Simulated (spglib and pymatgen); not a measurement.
## KCaF₃ in Pnma

Space group Pnma (No. 62); a = 6.221 Å, b = 8.716 Å, c = 6.128 Å, α = β = γ = 90.00°

```json
[
 {"atom": "K", "site": "4c", "symmetry": ".m.", "x": "0.0397", "y": "0.2500", "z": "0.4912"},
 {"atom": "Ca", "site": "4a", "symmetry": "-1", "x": "0.0000", "y": "0.0000", "z": "0.0000"},
 {"atom": "F", "site": "8d", "symmetry": "1", "x": "0.2919", "y": "0.0430", "z": "0.2067"},
 {"atom": "F", "site": "4c", "symmetry": ".m.", "x": "0.0285", "y": "0.7500", "z": "0.0817"}
]
```

Problem. Expand the sites to the full conventional cell.

Solution. 20 atoms, in fractional coordinates:

```
atom       x       y       z
----  ------  ------  ------
K     0.0397  0.2500  0.4912
K     0.4603  0.7500  0.9912
K     0.5397  0.2500  0.0088
K     0.9603  0.7500  0.5088
Ca    0.0000  0.0000  0.0000
Ca    0.0000  0.5000  0.0000
Ca    0.5000  0.0000  0.5000
Ca    0.5000  0.5000  0.5000
F     0.2081  0.5430  0.7067
F     0.2081  0.9570  0.7067
F     0.2919  0.0430  0.2067
F     0.2919  0.4570  0.2067
F     0.7081  0.5430  0.7933
F     0.7081  0.9570  0.7933
F     0.7919  0.0430  0.2933
F     0.7919  0.4570  0.2933
F     0.0285  0.7500  0.0817
F     0.4715  0.2500  0.5817
F     0.5285  0.7500  0.4183
F     0.9715  0.2500  0.9183
```

The structure is the DFT-relaxed one (GGA, GGA+U or r2SCAN) of Materials Project entry mp-5926. By spglib and pymatgen, symprec 0.01 Å.
